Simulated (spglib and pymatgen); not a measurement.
**ZrMn2: one structure**

ZrMn2: cubic, a = 7.0164 Å, b = 7.0164 Å, c = 7.0164 Å, α = 90.00°, β = 90.00°, γ = 90.00°.

Give the spacings of the planes (-1 2 2) and (-2 3 3) and the angle between them.

d(-1 2 2) = 2.339 Å, d(-2 3 3) = 1.496 Å, angle between normals 5.8°; both lie in the zone [0 -1 1].

Give the spacings of the planes (-1 2 3) and (010) and the angle between them.

d(-1 2 3) = 1.875 Å, d(010) = 7.016 Å, angle between normals 57.7°; both lie in the zone [-3 0 -1].

Give the spacings of the planes (3 -2 0) and (312) and the angle between them.

d(3 -2 0) = 1.946 Å, d(312) = 1.875 Å, angle between normals 58.7°; both lie in the zone [-4 -6 9].

Coordinates from mp-2116 of the Materials Project (computed, not measured). Worked out with spglib and pymatgen to 0.01 Å.
